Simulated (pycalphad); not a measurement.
Source of the numbers: pycalphad with the COST 507 light-alloy database (1999); pressure 1 atm. No gas phase is included, though pure Mg would boil below 1600 K. The database dates from 1999; later assessments differ in places, in temperatures and in the compounds included. Kinetics are ignored, which matters at the lower temperatures.

Task: How does the equilibrium phase assembly of Cu-49.5Mg (at.%) change on cooling from 1600 K to 350 K?

Result: 
```json
[
 {"T (K)": "966.3", "phases above": "liquid", "phases below": "LAVES_C15 + liquid"},
 {"T (K)": "825.4", "phases above": "LAVES_C15 + liquid", "phases below": "CUMG2 + LAVES_C15"}
]
```
Changes were sought between steps of 50 K, so a narrower field can be missed.

Database names, with the compositions (at.%) that they take in these runs: LAVES_C15: Cu 65-67 Mg 33-35; CUMG2: Mg 67 Cu 33.
